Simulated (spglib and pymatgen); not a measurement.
Simulated powder pattern, Fe Kα, λ = 1.93735 Å (kinematic, ideal powder, no thermal factors, no anomalous dispersion; the 14 strongest lines at most, above 1 %, up to 2θ = 90°):

```tsv
2θ (°)	I/Imax (%)
31.29	22
37.70	96
38.64	29
39.51	33
39.68	70
40.27	67
41.24	100
42.46	44
43.22	19
45.11	43
48.69	46
52.15	23
78.22	18
81.66	21
```

To which candidate does the pattern belong?
A. Tl3Bi, Pm-3m (No. 221), a = b = c = 4.9858 Å, α = β = γ = 90.00°
B. Ho3Sc, P6₃/mmc (No. 194), a = b = 7.0746 Å, c = 5.4655 Å, α = β = 90.00°, γ = 120.00°
C. Ho5Bi3, Pnma (No. 62), a = 11.9769 Å, b = 9.3987 Å, c = 8.2338 Å, α = β = γ = 90.00°
D. BiPd3, Fm-3m (No. 225), a = b = c = 6.5262 Å, α = β = γ = 90.00°

C, Ho5Bi3, Pnma (No. 62), a = 11.9769 Å, b = 9.3987 Å, c = 8.2338 Å, α = β = γ = 90.00°

Other candidates: BiPd3, DFT-relaxed, Materials Project mp-1227285; Ho3Sc, DFT-relaxed, Materials Project mp-1184707; Tl3Bi, DFT-relaxed, Materials Project mp-1187502.

Coordinates from mp-1196496 of the Materials Project (computed, not measured). Worked out with spglib and pymatgen to 0.01 Å.
